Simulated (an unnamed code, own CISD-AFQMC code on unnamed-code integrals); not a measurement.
C2H4, SMILES `[CH]C` (lower triplet) (charge 0, multiplicity 3). This triplet lies 0.14 eV below the relaxed singlet at the level composite: frozen-core CCSD(T) with HF/cc-pVQZ and the correlation energy extrapolated as X^-3 from cc-pVTZ and cc-pVQZ, plus CCSDT(Q) minus CCSD(T) in cc-pVDZ // PBE0-D3(BJ)/def2-TZVP (unnamed code).

Cartesian coordinates (Å):
SMILES: [CH]C
```xyz
6

C      0.9755     0.3983    -0.0676
C     -0.4273     0.0096    -0.0072
H      1.9128    -0.1277     0.0490
H     -0.6797    -0.7492    -0.7618
H     -1.0798     0.8698    -0.1878
H     -0.7015    -0.4009     0.9753
```
Charge 0, spin multiplicity 3.

Frozen-core energies in cc-pVDZ from the unnamed code at a geometry from PBE0-D3(BJ)/def2-TZVP; the HF reference has <S^2> = 2.02 and the T1 diagnostic is 0.011.

```csv
level,energy (Ha)
HF,-77.97031
MP2,-78.20401
CCSD,-78.23840
CCSD(T),-78.24475
```

Q: Estimate the energies of CCSDT, phaseless AFQMC, CISD trial (own CISD-AFQMC code on the unnamed code integrals; ±0.17 mHa) and CCSDT(Q), and give each level's difference from CCSDT(Q).

A: 
| level | energy (Ha) | difference from CCSDT(Q) (mHa) |
|---|---|---|
| MP2 | -78.20401 | 41.77 |
| CCSD | -78.23840 | 7.38 |
| CCSD(T) | -78.24475 | 1.03 |
| CCSDT | -78.24548 | 0.30 |
| phaseless AFQMC, CISD trial (own CISD-AFQMC code on the unnamed code integrals; ±0.17 mHa) | -78.24565 | 0.12 |
| CCSDT(Q) | -78.24577 | 0.00 |
